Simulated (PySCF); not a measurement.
**H₂Al, SMILES `[AlH2]` (charge 0, multiplicity 2)**

Computed with PBE0-D4/def2-TZVP run with PySCF.

| Item | Result |
|---|---|
| highest occupied spin orbital | -5.62 eV |
| dipole moment | 0.43 D |
| total energy | -6624.50 eV |
| cost | about 12 core-seconds (a rough figure) |

```xyz
3

Al    -0.0009     0.5490     0.0000
H      1.3744    -0.2722     0.0000
H     -1.3735    -0.2768     0.0000
```
Charge 0, spin multiplicity 2.
